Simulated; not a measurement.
Dissociation curve of Zr(OH)4, SMILES [OH][Zr]([OH])([OH])[OH]. The Zr1–O8 bond (Zr1 also carries O, O, O; O8 carries H) is varied alone, starting from the PBE0/def2-TZVP, def2 effective core potentials past Kr optimised geometry.

Method: unrestricted PBE0/def2-TZVP, def2 effective core potentials past Kr.

### Question
Relative to R = 1.93 Å, what are the energies at R = 1.80, 2.01, 2.18, 2.34 Å?

### Answer
0.271 eV at 1.80 Å, 0.069 eV at 2.01 Å, 0.537 eV at 2.18 Å, 1.162 eV at 2.34 Å.

The unrestricted determinant behind UKS-PBE0 is spin-contaminated at 3.53 to 5.55 Å (<S²> up to 0.9, against 0.00 for a pure singlet).
